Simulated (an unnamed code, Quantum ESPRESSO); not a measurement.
# Band edges of Mo2NOF MXene, 1 layer under strain, part 2 of 2

Aim: band edges, gap and stiffness of Mo2NOF MXene, 1 layer under biaxial strain.

Quantum ESPRESSO 7.5; plane-wave DFT, PBE, GBRV ultrasoft pseudopotentials; geometry by the unnamed code with PAW datasets.

So far: The starting structure; Relaxation with the unnamed code.

### Step 3. Running the series

Under ESM bc1 levels count from the vacuum, or from the mean of the two vacuum levels where the sheet has a dipole, so band edges at unlike strains can be compared.

Level of this step: plane-wave DFT, PBE, GBRV ultrasoft pseudopotentials (Quantum ESPRESSO 7.5).

run.py reads:

```python
import json
import numpy as np
from ase import Atoms
from ase.calculators.espresso import Espresso, EspressoProfile

profile = EspressoProfile(command='mpirun -n 4 pw.x -nk 4', pseudo_dir='../pseudo')
pseudopotentials = {'F': 'f_pbe_v1.4.uspp.F.UPF', 'Mo': 'mo_pbe_v1.uspp.F.UPF', 'N': 'n_pbe_v1.2.uspp.F.UPF', 'O': 'o_pbe_v1.2.uspp.F.UPF'}
system = {'ecutwfc': 40, 'ecutrho': 200, 'occupations': 'smearing', 'smearing': 'fd', 'degauss': 0.002}


def calculator(name, kpts, **extra):
    data = dict(control=dict(tprnfor=True, verbosity='high', disk_io='none'),
                system=system | extra,
                electrons=dict(conv_thr=1e-09, mixing_beta=0.4, mixing_mode='plain',
                               electron_maxstep=100))
    return Espresso(profile=profile, directory=name, pseudopotentials=pseudopotentials, kpts=kpts, input_data=data)


def centre(atoms):
    z = atoms.positions[:, 2]
    atoms.positions[:, 2] -= (z.max() + z.min()) / 2  # ESM wants the slab about z = 0
    return atoms

sheet = Atoms(
    ['F', 'Mo', 'N', 'Mo', 'O'],
    scaled_positions=[
        [0.3333333333, 0.6666666667, 0.3476782422],
        [0.6666666667, 0.3333333333, 0.4257105957],
        [0.0000000000, 0.0000000000, 0.4962447330],
        [0.3333333333, 0.6666666667, 0.5764710127],
        [0.6666666667, 0.3333333333, 0.6405803931]],
    cell=[
        [2.805743657593, 0.000000000000, 0.000000000000],
        [-1.402871828797, 2.429845283983, 0.000000000000],
        [0.000000000000, 0.000000000000, 19.419934423600]],
    pbc=True)

rows = []
for strain in [-0.03, -0.015, 0.0, 0.015, 0.03]:
    atoms = sheet.copy()
    atoms.set_cell(sheet.cell.array * [[1 + strain], [1 + strain], [1]], scale_atoms=True)
    atoms = centre(atoms)
    atoms.calc = calculator(f's{strain:+.3f}', (18, 18, 1), assume_isolated='esm', esm_bc='bc1', nbnd=27)
    energy = atoms.get_potential_energy()
    levels = np.array([atoms.calc.get_eigenvalues(kpt=i) for i in range(len(atoms.calc.get_ibz_k_points()))])
    top, bottom = levels[:, 22].max(), levels[:, 23].min()
    direct = (levels[:, 23] - levels[:, 22]).min()
    rows.append([strain, energy, top, bottom, direct])
    print(f'strain {strain:+.3f}: E = {energy:.5f} eV, valence top {top:.3f}, conduction bottom {bottom:.3f}, '
          f'gap {bottom - top:.3f}, least direct gap {direct:.3f} eV')

x, energy, top, bottom, direct = np.array(rows).T
area = np.linalg.norm(np.cross(*sheet.cell[:2]))
stiffness = np.polyfit(x, energy, 2)[0] / area * 16.0218  # C11 + C12, heights clamped
print(f'valence and conduction edges move by {np.polyfit(x, top, 1)[0]:.2f} and {np.polyfit(x, bottom, 1)[0]:.2f} eV per unit biaxial strain')
print(f'C11 + C12 with clamped heights: {stiffness:.1f} N/m')
json.dump(dict(rows=rows, stiffness=stiffness), open('result.json', 'w'))
```

The run is started by

```
OMP_NUM_THREADS=1 python run.py
```

What it wrote:

```text
strain -0.030: E = -5167.42500 eV, valence top -4.449, conduction bottom -7.005, gap -2.556, least direct gap 0.146 eV
strain -0.015: E = -5167.57545 eV, valence top -4.538, conduction bottom -6.937, gap -2.399, least direct gap 0.112 eV
strain +0.000: E = -5167.62466 eV, valence top -4.626, conduction bottom -6.935, gap -2.309, least direct gap 0.080 eV
strain +0.015: E = -5167.58578 eV, valence top -4.719, conduction bottom -6.948, gap -2.229, least direct gap 0.047 eV
strain +0.030: E = -5167.47013 eV, valence top -4.816, conduction bottom -6.960, gap -2.145, least direct gap 0.003 eV
valence and conduction edges move by -6.09 and 0.53 eV per unit biaxial strain
C11 + C12 with clamped heights: 462.8 N/m
```

The input that ASE wrote for the first run, and its log:

```
&CONTROL
   verbosity        = 'high'
   tprnfor          = .true.
   disk_io          = 'none'
   pseudo_dir       = '../pseudo'
/
&SYSTEM
   nbnd             = 27
   ecutwfc          = 40
   ecutrho          = 200
   occupations      = 'smearing'
   degauss          = 0.002
   smearing         = 'fd'
   assume_isolated  = 'esm'
   esm_bc           = 'bc1'
   ntyp             = 4
   nat              = 5
   ibrav            = 0
/
&ELECTRONS
   electron_maxstep = 100
   conv_thr         = 1e-09
   mixing_mode      = 'plain'
   mixing_beta      = 0.4
/
&IONS
/
&CELL
/
&FCP
/
&RISM
/
ATOMIC_SPECIES
F 18.998403163 f_pbe_v1.4.uspp.F.UPF
Mo 95.95 mo_pbe_v1.uspp.F.UPF
N 14.007 n_pbe_v1.2.uspp.F.UPF
O 15.999 o_pbe_v1.2.uspp.F.UPF

K_POINTS automatic
18 18 1  0 0 0

CELL_PARAMETERS angstrom
2.72157134786521 0.00000000000000 0.00000000000000
-1.36078567393309 2.35694992546351 0.00000000000000
0.00000000000000 0.00000000000000 19.41993442360000

ATOMIC_POSITIONS angstrom
F -0.0000000001 1.5712999504 -2.8440702815  
Mo 1.3607856741 0.7856499751 -1.3286870936  
N 0.0000000000 0.0000000000 0.0410812274  
Mo -0.0000000001 1.5712999504 1.5990703182  
O 1.3607856741 0.7856499751 2.8440702815
```

```text
Program PWSCF v.7.5 starts
[citation notice left out]

     Parallel version (MPI & OpenMP), running on       4 processor cores
     Number of MPI processes:                 4
     Threads/MPI process:                     1

     MPI processes distributed on     1 nodes
[... 1 line left out ...]

Warning: card &CELL ignored
Warning: card &FCP ignored
Warning: card &RISM ignored

     Current dimensions of program PWSCF are:
     Max number of different atomic species (ntypx) = 10
     Max number of k-points (npk) =  40000
     Max angular momentum in pseudopotentials (lmaxx) =  4
     Message from routine setup:
     using ibrav=0 with symmetry is DISCOURAGED, use correct ibrav instead

     K-points division:     npool     =       4
     Subspace diagonalization in iterative solution of the eigenvalue problem:
     a serial algorithm will be used

     G-vector sticks info
     --------------------
     sticks:   dense  smooth     PW     G-vecs:    dense   smooth      PW
     Sum         367     295     91                40263    28821    5153

     Using Slab Decomposition

     bravais-lattice index     =            0
     lattice parameter (alat)  =       5.1430  a.u.
     unit-cell volume          =     840.6485 (a.u.)^3
     number of atoms/cell      =            5
     number of atomic types    =            4
     number of electrons       =        46.00
     number of Kohn-Sham states=           27
     kinetic-energy cutoff     =      40.0000  Ry
     charge density cutoff     =     200.0000  Ry
     scf convergence threshold =      1.0E-09
     mixing beta               =       0.4000
     number of iterations used =            8  plain     mixing
     Exchange-correlation= SLA  PW   PBE  PBE
                           (   1   4   3   4   0   0   0)

     Effective Screening Medium Method
     =================================
     Boundary Conditions: Vacuum-Slab-Vacuum
     total charge in unit cell        =   0.0000
     grid points for fit at edges     =        4

[... 10 lines left out ...]
     PseudoPot. # 1 for F  read from file:
     ../pseudo/f_pbe_v1.4.uspp.F.UPF
     Pseudo is Ultrasoft, Zval =  7.0
     Generated by new atomic code, or converted to UPF format
     Using radial grid of  799 points,  4 beta functions with:
                l(1) =   0
                l(2) =   0
                l(3) =   1
                l(4) =   1
     Q(r) pseudized with  8 coefficients,  rinner =    0.950   0.950   0.950

     PseudoPot. # 2 for Mo read from file:
     ../pseudo/mo_pbe_v1.uspp.F.UPF
     Pseudo is Ultrasoft + core correction, Zval = 14.0
     Generated by new atomic code, or converted to UPF format
     Using radial grid of  889 points,  6 beta functions with:
                l(1) =   0
                l(2) =   0
                l(3) =   1
                l(4) =   1
                l(5) =   2
                l(6) =   2
[... 598 lines left out ...]

[... 1 line left out ...]
------------------
     c_bands:  1 eigenvalues not converged
[... 1 line left out ...]

     negative rho (up, down):  3.111E-03 0.000E+00

[... 1 line left out ...]

     total energy              =    -379.79876556 Ry
     estimated scf accuracy    <          5.2E-09 Ry

     iteration # 29     ecut=    40.00 Ry     beta= 0.40
[... 1 line left out ...]

[... 1 line left out ...]
------------------
[... 1 line left out ...]

     negative rho (up, down):  3.111E-03 0.000E+00

[... 1 line left out ...]

     End of self-consistent calculation

          k = 0.0000 0.0000 0.0000 (  3565 PWs)   bands (ev):

   -68.5859 -68.5577 -42.9857 -42.6849 -41.9263 -41.9263 -41.8862 -41.8862
   -31.7153 -25.7768 -23.0813 -15.0030 -13.4710 -12.3565 -12.3565 -11.8129
   -11.4775 -11.4775  -9.6872  -9.6872  -8.6801  -7.2078  -7.2078  -6.9881
    -6.4917  -6.4917  -4.6231

     occupation numbers
     1.0000   1.0000   1.0000   1.0000   1.0000   1.0000   1.0000   1.0000
     1.0000   1.0000   1.0000   1.0000   1.0000   1.0000   1.0000   1.0000
     1.0000   1.0000   1.0000   1.0000   1.0000   1.0000   1.0000   1.0000
     0.3413   0.3413   0.0000

[... 360 lines left out ...]

     the Fermi energy is    -6.5096 ev

!    total energy              =    -379.79876556 Ry
     estimated scf accuracy    <          6.1E-10 Ry
     smearing contrib. (-TS)   =      -0.00058291 Ry
     internal energy E=F+TS    =    -379.79818265 Ry

     The total energy is F=E-TS. E is the sum of the following terms:
     one-electron contribution =    4868.36386914 Ry
     hartree contribution      =   -2443.38819776 Ry
     xc contribution           =     -61.01993243 Ry
     ewald contribution        =   -2743.75392160 Ry

     convergence has been achieved in  29 iterations

     negative rho (up, down):  3.111E-03 0.000E+00

     Forces acting on atoms (cartesian axes, Ry/au):

     atom    1 type  1   force =     0.00000000   -0.00000000   -0.01512376
     atom    2 type  2   force =     0.00000000    0.00000000   -0.01133214
     atom    3 type  3   force =     0.00000000    0.00000000    0.00429921
     atom    4 type  2   force =     0.00000000    0.00000000   -0.02013221
     atom    5 type  4   force =     0.00000000    0.00000000    0.04232851
     The non-local contrib.  to forces
     atom    1 type  1   force =     0.00000000    0.00000000    1.37843095
     atom    2 type  2   force =     0.00000000    0.00000000    0.05558210
     atom    3 type  3   force =     0.00000000    0.00000000   -0.06505013
     atom    4 type  2   force =     0.00000000    0.00000000    0.02769341
     atom    5 type  4   force =     0.00000000   -0.00000000   -1.49117093
     The ionic contribution  to forces
     atom    1 type  1   force =     0.00000000   -0.00000000 -147.13981637
     atom    2 type  2   force =    -0.00000000    0.00000000 -138.05076718
     atom    3 type  3   force =     0.00000000    0.00000000    1.74820285
     atom    4 type  2   force =     0.00000000   -0.00000000  156.13791393
     atom    5 type  4   force =    -0.00000000    0.00000000  127.30446677
     The local contribution  to forc
```

This step gave:

```
biaxial stiffness : 462.8 N/m
```

The band edge from the vacuum level by biaxial strain:

| biaxial strain (%) | valence top (eV) | conduction bottom (eV) |
| --- | --- | --- |
| -3.00 | -4.45 | -7.01 |
| -1.50 | -4.54 | -6.94 |
| 0.00 | -4.63 | -6.94 |
| 1.50 | -4.72 | -6.95 |
| 3.00 | -4.82 | -6.96 |

The gap by biaxial strain:

| biaxial strain (%) | on the mesh (eV) | least direct (eV) |
| --- | --- | --- |
| -3.00 | -2.56 | 0.146 |
| -1.50 | -2.40 | 0.112 |
| 0.00 | -2.31 | 0.08 |
| 1.50 | -2.23 | 0.0473 |
| 3.00 | -2.14 | 0.0029 |

Energy over the lowest against biaxial strain:

| biaxial strain (%) | energy over the lowest (meV) |
| --- | --- |
| -3.00 | 200 |
| -1.50 | 49.2 |
| 0.00 | 0 |
| 1.50 | 38.9 |
| 3.00 | 155 |

### Step 4. The script: PBE, SG15 norm-conserving

Level of this step: plane-wave DFT, PBE, SG15 norm-conserving pseudopotentials (Quantum ESPRESSO 7.5).

run.py is the input of step 3 with these lines changed:

```diff
@@ -6,4 +6,4 @@
 profile = EspressoProfile(command='mpirun -n 4 pw.x -nk 4', pseudo_dir='../pseudo')
-pseudopotentials = {'F': 'f_pbe_v1.4.uspp.F.UPF', 'Mo': 'mo_pbe_v1.uspp.F.UPF', 'N': 'n_pbe_v1.2.uspp.F.UPF', 'O': 'o_pbe_v1.2.uspp.F.UPF'}
-system = {'ecutwfc': 40, 'ecutrho': 200, 'occupations': 'smearing', 'smearing': 'fd', 'degauss': 0.002}
+pseudopotentials = {'F': 'F_ONCV_PBE-1.2.upf', 'Mo': 'Mo_ONCV_PBE-1.2.upf', 'N': 'N_ONCV_PBE-1.2.upf', 'O': 'O_ONCV_PBE-1.2.upf'}
+system = {'ecutwfc': 60, 'ecutrho': 240, 'occupations': 'smearing', 'smearing': 'fd', 'degauss': 0.002}
```

The run is started by

```
OMP_NUM_THREADS=1 python run.py
```

What it wrote:

```text
strain -0.030: E = -5088.03150 eV, valence top -4.468, conduction bottom -7.014, gap -2.546, least direct gap 0.152 eV
strain -0.015: E = -5088.18313 eV, valence top -4.556, conduction bottom -6.945, gap -2.389, least direct gap 0.117 eV
strain +0.000: E = -5088.23255 eV, valence top -4.643, conduction bottom -6.940, gap -2.297, least direct gap 0.085 eV
strain +0.015: E = -5088.19464 eV, valence top -4.734, conduction bottom -6.952, gap -2.218, least direct gap 0.051 eV
strain +0.030: E = -5088.07887 eV, valence top -4.829, conduction bottom -6.965, gap -2.136, least direct gap 0.000 eV
valence and conduction edges move by -6.00 and 0.60 eV per unit biaxial strain
C11 + C12 with clamped heights: 464.2 N/m
```

Numbers from this step:

* biaxial stiffness: 464.2 N/m

The band edge from the vacuum level by biaxial strain:

| biaxial strain (%) | valence top (eV) | conduction bottom (eV) |
| --- | --- | --- |
| -3.00 | -4.47 | -7.01 |
| -1.50 | -4.56 | -6.94 |
| 0.00 | -4.64 | -6.94 |
| 1.50 | -4.73 | -6.95 |
| 3.00 | -4.83 | -6.97 |

Gap against biaxial strain:

| biaxial strain (%) | on the mesh (eV) | least direct (eV) |
| --- | --- | --- |
| -3.00 | -2.55 | 0.152 |
| -1.50 | -2.39 | 0.117 |
| 0.00 | -2.30 | 0.0847 |
| 1.50 | -2.22 | 0.0505 |
| 3.00 | -2.14 | 3.0e-4 |

Energy over the lowest against biaxial strain:

| biaxial strain (%) | energy over the lowest (meV) |
| --- | --- |
| -3.00 | 201 |
| -1.50 | 49.4 |
| 0.00 | 0 |
| 1.50 | 37.9 |
| 3.00 | 154 |

### Step 5. By hand

Under equal strain ε in the plane, E = A (C11 + C12) ε². From the points at ±1.5 %: d²E/dε² = (49.21 + 38.88 − 2 × 0.00) meV / 0.015² = 392 eV, and 392/(2 × 6.818 Å²) × 16.02 = 460 N/m.

### Step 6. Outcome

```yaml
c11_c12_heights_clamped_pbe_gbrv_ultrasoft: 463 N/m
c11_c12_heights_clamped_pbe_sg15_norm_conserving: 464 N/m
```

The sheet's biaxial stiffness comes to 463 N/m (PBE, GBRV ultrasoft). The bands overlap at every strain: the sheet is a metal, and edges by band count are no gaps. Heights are clamped under strain, which makes a sheet with several atomic planes too stiff. Semilocal gaps are too small. The sheet carries a dipole, so the two faces have unlike vacuum levels and the zero lies between them. Spin-orbit coupling is left out; depending on the atoms that carry the levels of interest, it can split and shift them by tens to hundreds of meV.

[Logs are printed without paths, hosts, clocks, repeated set-up lines and the standing remarks that a program may print on its own settings, such as how far it seeks lower states.]

[Hosts, paths, dates, database ids (printed as entryN), source tags and the programs' standing remarks are cut or masked in the printed files.]

[Maps of the electrostatic potential energy from the unnamed code leave out the sawtooth potential of an applied field or a dipole correction, so their vacuum need not be flat; planar profiles and work functions include it.]
